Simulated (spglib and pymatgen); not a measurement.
Pr3Ga: cubic, a = 4.8817 Å, b = 4.8817 Å, c = 4.8817 Å, α = 90.00°, β = 90.00°, γ = 90.00°.

**Question.** Compute d for (-1 3 1) and (-1 -1 2) and their interplanar angle.

**Answer.** d(-1 3 1) = 1.472 Å, d(-1 -1 2) = 1.993 Å, angle between normals 90.0°; both lie in the zone [714].

**Question.** Give the spacings of the planes (031) and (1 1 -1) and the angle between them.

**Answer.** d(031) = 1.544 Å, d(1 1 -1) = 2.818 Å, angle between normals 68.6°; both lie in the zone [-4 1 -3].

**Question.** Give the spacings of the planes (1 -1 3) and (-1 3 3) and the angle between them.

**Answer.** d(1 -1 3) = 1.472 Å, d(-1 3 3) = 1.120 Å, angle between normals 69.8°; both lie in the zone [-6 -3 1].

Coordinates from mp-11406 of the Materials Project (computed, not measured). (spglib and pymatgen; tolerance 0.01 Å.)
